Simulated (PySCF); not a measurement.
Delta-SCF ions had no search for a lower state. Excitations are Tamm–Dancoff values on a coarser integration grid. The basis has no diffuse functions, so Rydberg states are missing or too high.

**CH₅BSi, SMILES `BC=[SiH2]` (charge 0, multiplicity 1)**

All values below come from r2SCAN-D4/def2-TZVP in PySCF 2.14.0.

```json
{
  "HOMO": "-6.69 eV",
  "dipole_moment": "2.65 D",
  "HOMO–LUMO gap": "3.71 eV",
  "LUMO": "-2.99 eV",
  "S1 excitation (TDA)": "4.38 eV",
  "S1 oscillator strength": "0.000",
  "brightest of the four lowest singlets (TDA)": "5.00 eV",
  "T1 excitation (TDA)": "2.59 eV",
  "S1–T1 gap (TDA)": "1.79 eV",
  "vertical ionisation energy (Delta-SCF)": "9.47 eV",
  "total_energy": "-355.3459 Ha",
  "cost": "around 2.4 core-minutes (rough)"
}
```

```xyz
8

B      1.3498     0.3243    -0.0995
C      0.2226    -0.6799    -0.0060
Si    -1.3595    -0.0184     0.0955
H      2.4961    -0.0187    -0.1735
H      1.1043     1.5009    -0.1006
H      0.3855    -1.7541    -0.0013
H     -2.6203    -0.7957     0.1962
H     -1.5784     1.4417     0.0892
```
Charge 0, spin multiplicity 1.
